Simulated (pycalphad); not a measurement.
CALPHAD calculation (pycalphad, COST 507 light-alloy database (1999)), 1 atm. The data set is of 1999 and partly superseded.

Question: How does the equilibrium phase assembly of Sn-95.7Al (at.%) change on cooling from 1327 °C to 87 °C?

Answer: 
```csv
T (°C),phases above,phases below
636.3,liquid,fcc + liquid
229.2,fcc + liquid,bct (Sn) + fcc
```
Changes were sought between steps of 40 K, so a narrower field can be missed.
